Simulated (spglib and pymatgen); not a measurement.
Space group I4/mmm (No. 139); a = b = 4.1646 Å, c = 18.9152 Å, α = β = γ = 90.00°

```csv
atom,site,symmetry,x,y,z
Sr,4e,4mm,0.0000,0.0000,0.1755
Fe,4c,mmm.,0.0000,0.5000,0.0000
Se,4e,4mm,0.0000,0.0000,0.4024
O,2a,4/mmm,0.0000,0.0000,0.0000
F,4d,-4m2,0.0000,0.5000,0.2500
```

Decompose the zone-centre vibrations into irreducible representations and say which are IR or Raman active.

Point group 4/mmm, 9 atoms in the primitive cell, 27 modes. Γ = 2A1g + B1g + 3Eg + 5A2u + B2u + 6Eu. Acoustic: A2u + Eu. IR active: 4A2u + 5Eu. Raman active: 2A1g + B1g + 3Eg. Silent: B2u. (Labels as in phonopy's character tables, standard setting.)

Which tensor components does the point group allow?


```
Quantity                                                                                Value
------------------------  -------------------------------------------------------------------
Point group                                                                             4/mmm
Centre of inversion                                                                       yes
Chiral (Sohncke) group                                                                     no
Spontaneous polarisation                                                            forbidden
Dielectric tensor                                       2 independent; non-zero ε11, ε22, ε33
Piezoelectric tensor                                                                 all zero
Elastic tensor            6 independent; non-zero C11, C12, C13, C22, C23, C33, C44, C55, C66
```

(Cartesian frame: a along x, b in the xy plane; Voigt indices.)

Structure: Materials Project mp-550944, relaxed with DFT. Worked out with spglib and pymatgen to 0.01 Å.
